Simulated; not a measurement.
We look at the energy of cell A over Si (diamond) and GaP (zinc blende). Reaction: 16 Si (diamond) + 8 GaP (zinc blende) → cell A. The sign is products less reactants. The value is per atom of the right-hand side.

Cell A: a periodic stack of composition Ga8Si16P8, 3.17 g/cm³, strained in plane, with a, b and their angle held at those of Si (diamond, Fd-3m); spin state with PBE: run without spin, k-point mesh 5×9×2.
```
CELL_PARAMETERS angstrom
      7.73573     0.00000     0.00000
      0.00000     3.86787     0.00000
      0.00000     0.00000    21.97860
ATOMIC_POSITIONS crystal
  Si 0.00000 0.00000 0.00345
  Ga 0.50000 0.00000 0.00029
  Si 0.24941 0.00000 0.06359
  Si 0.75059 0.00000 0.06359
  Si 0.24583 0.50000 0.12546
  Si 0.75417 0.50000 0.12546
  Si 0.00000 0.50000 0.18852
  Si 0.50000 0.50000 0.18669
  Si 0.00000 0.00000 0.24977
  Si 0.50000 0.00000 0.24972
  Si 0.24799 0.00000 0.31184
  Si 0.75201 0.00000 0.31184
  Si 0.25062 0.50000 0.37412
  Si 0.74938 0.50000 0.37412
  Si 0.00000 0.50000 0.43740
  Si 0.50000 0.50000 0.43452
  Si 0.00000 0.00000 0.50052
  Ga 0.50000 0.00000 0.49629
  P  0.24451 0.00000 0.56087
  P  0.75549 0.00000 0.56087
  Ga 0.24469 0.50000 0.62432
  Ga 0.75531 0.50000 0.62432
  P  0.00000 0.50000 0.68858
  P  0.50000 0.50000 0.68562
  Ga 0.00000 0.00000 0.75068
  Ga 0.50000 0.00000 0.74991
  P  0.24849 0.00000 0.81315
  P  0.75151 0.00000 0.81315
  Ga 0.25302 0.50000 0.87620
  Ga 0.74698 0.50000 0.87620
  P  0.00000 0.50000 0.94136
  P  0.50000 0.50000 0.93759
```

Reference: Si (diamond, Fd-3m), 4 atoms in the cell, the relaxed perfect crystal repeated, atoms not moved again, k-point mesh 5×9×13 on the run's own vectors.

Reference: GaP (zinc blende, F-43m), 2 atoms in the cell, k-point mesh 10×10×10 on the run's own vectors. Conventional cell: a = b = c = 5.505 Å, α = β = γ = 90.00°.

Plane-wave PAW calculations with the program, its default PAW set, cutoff 420 eV, 500 eV for r2SCAN. The structures are at rest with PBE, within the held lattices; other levels are single points on them. Neutral cells; Fermi-Dirac smearing of at most 0.10 eV in the solids, energies taken to zero width. The lattices are those relaxed with PBE or held as stated, so at other levels the solids can be strained, which adds to the spread. Larger cells are relaxed from a start prepared with the learned potential CHGNet, on a coarser mesh till forces fall under 0.03 eV/Å, which some starts already meet. A dispersion term (D3(BJ), or D4 for r2SCAN) was computed beside these levels and is taken off wherever the name lacks it. No zero-point or thermal terms. Cells are local rest points, mostly with their start's symmetry. No correction for cell size. Cell A has symmetry Pmm2 within 0.02 Å and got no random move, so less symmetric positions, which may lie lower, weren't tried.

Question: What is the computed value (PBE)?

Answer: 33 meV/atom, for 16 Si (diamond) + 8 GaP (zinc blende) → cell A.

Question: List the value at the remaining levels and say how far they part.

Answer: 
```json
[
 {"Level": "r2SCAN", "value (meV/atom)": "34", "less PBE": "1"}
]
```

The levels shown span only 1 meV/atom, too little to tell them apart.
